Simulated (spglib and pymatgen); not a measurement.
**LuRh3C in Pm-3m**

Space group Pm-3m (No. 221); a = 4.1155 Å, b = 4.1155 Å, c = 4.1155 Å, α = 90.00°, β = 90.00°, γ = 90.00°

| atom | site | symmetry | x | y | z |
|---|---|---|---|---|---|
| Lu | 1a | m-3m | 0.0000 | 0.0000 | 0.0000 |
| Rh | 3c | 4/mm.m | 0.0000 | 0.5000 | 0.5000 |
| C | 1b | m-3m | 0.5000 | 0.5000 | 0.5000 |

List all atoms of the conventional cell.

5 atoms, in fractional coordinates:

```
atom       x       y       z
----  ------  ------  ------
Lu    0.0000  0.0000  0.0000
Rh    0.0000  0.5000  0.5000
Rh    0.5000  0.0000  0.5000
Rh    0.5000  0.5000  0.0000
C     0.5000  0.5000  0.5000
```

Structure: Materials Project mp-10699, relaxed with DFT. Worked out with spglib and pymatgen to 0.01 Å.
